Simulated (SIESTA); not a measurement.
SIESTA run on a (110) slab of Na (cut from a parent of space group no. 229; 4 atoms in the cell): self-consistent single point.

Level of theory: SIESTA 5.4.2 with GGA PBE, numerical atomic orbitals DZP, PseudoDojo PBE standard norm-conserving potentials (rewritten from UPF to PSML).

```xyz
4
Lattice="3.7077 0.0000 0.0000 -4.9436 3.4957 0.0000 0.0000 0.0000 23.0820" Properties=species:S:1:pos:R:3 pbc="T T T"
Na     1.2359     1.7478     7.0000
Na     0.0000     0.0000    10.0273
Na    -2.4718     1.7478    13.0547
Na     0.0000     0.0000    16.0820
```

Reference input (self-consistent single point, DFT, GGA PBE, numerical atomic orbitals DZP, PseudoDojo PBE standard norm-conserving potentials (rewritten from UPF to PSML)): XC.functional = GGA; XC.authors = PBE; potentials = PseudoDojo PBE standard; PAO.BasisSize = DZP; PAO.EnergyShift = 0.01 Ry; MeshCutoff = 350 Ry; kgrid.MonkhorstPack = 14 14 1; OccupationFunction = FD; ElectronicTemperature = 0.1 eV; MaxSCFIterations = 150; SCF.Mixer.Method = Pulay; SCF.Mixer.Weight = 0.25. This run's input differs from it in these lines:

```diff
@@ -29,4 +29,4 @@
 %block kgrid.MonkhorstPack
-   14   0   0  0.0
-    0  14   0  0.0
+    8   0   0  0.0
+    0   8   0  0.0
     0   0   1  0.0
```

Log, with long lists cut:

```
        iscf     Eharris(eV)        E_KS(eV)     FreeEng(eV)     dDmax    Ef(eV) dHmax(eV)
   scf:    1    -4972.990114    -4972.052874    -4972.128465  0.480141 -2.928594  2.884836
   scf:    2    -4969.612988    -4971.722721    -4971.798068  0.124973 -2.601971  6.208234
   scf:    3    -4972.594462    -4972.424594    -4972.499021  0.059766 -2.769506  1.750635
   scf:    4    -4972.470650    -4972.452113    -4972.527134  0.030033 -2.792024  0.297048
   scf:    5    -4972.432650    -4972.449375    -4972.523452  0.015363 -2.892357  0.411222
   scf:    6    -4972.458107    -4972.456113    -4972.530718  0.009187 -2.830969  0.007463
   scf:    7    -4972.456131    -4972.456124    -4972.530717  0.000651 -2.831741  0.008976
   scf:    8    -4972.456123    -4972.456124    -4972.530719  0.000087 -2.832003  0.004354
   scf:    9    -4972.456125    -4972.456124    -4972.530719  0.000045 -2.832252  0.001080
   scf:   10    -4972.456125    -4972.456125    -4972.530719  0.000011 -2.832355  0.000294
SCF Convergence by DM+H criterion
max |DM_out - DM_in|         :     0.0000111444
max |H_out - H_in|      (eV) :     0.0002936347
SCF cycle converged after 10 iterations

Using DM_out to compute the final energy and forces

siesta: E_KS(eV) =            -4972.4561

siesta: E_KS - E_eggbox =     -4972.4561

siesta: Atomic forces (eV/Ang):
     1    0.000000    0.000000    0.009430
     2   -0.000000    0.000000    0.010528
     3   -0.000000   -0.000000   -0.010528
     4   -0.000000    0.000000   -0.009430
   Tot   -0.000000    0.000000    0.000000
   Max    0.010528
   Res    0.005770    sqrt( Sum f_i^2 / 3N )
   Max    0.010528    constrained

Stress tensor Voigt[x,y,z,yz,xz,xy] (kbar):        1.84        2.61        1.46       -0.00       -0.00        1.02
(Free)E + p*V (eV/cell)    -4972.8986
   [... lines left out ...]
siesta: FreeEng =     -4972.530719
   [... lines left out ...]

siesta: Cell volume =        299.164244 Ang**3

siesta: Pressure (static):
siesta:                Solid            Molecule  Units
siesta:          -0.00001339         -0.00001197  Ry/Bohr**3
siesta:          -0.00122953         -0.00109859  eV/Ang**3
siesta:          -1.96992657         -1.76013737  kBar

siesta: Electric dipole (a.u.)  =   -0.000000   -0.000000   -0.000001
siesta: Electric dipole (Debye) =   -0.000000   -0.000000   -0.000002
```

The run converged in 10 iterations. Against the reference run the free energy rises by 2.7 meV/atom and the largest force moves little (0.013 to 0.011 eV/Å).

The starting cell has typed, rounded lattice constants, without a prior relaxation at this level. The slab is cut from that crystal, and its faces are unrelaxed. Its lattice was rescaled by up to half a per cent. Values carry the incompleteness of an atom-centred basis.

Cost on one core of a shared machine: roughly 40 s.
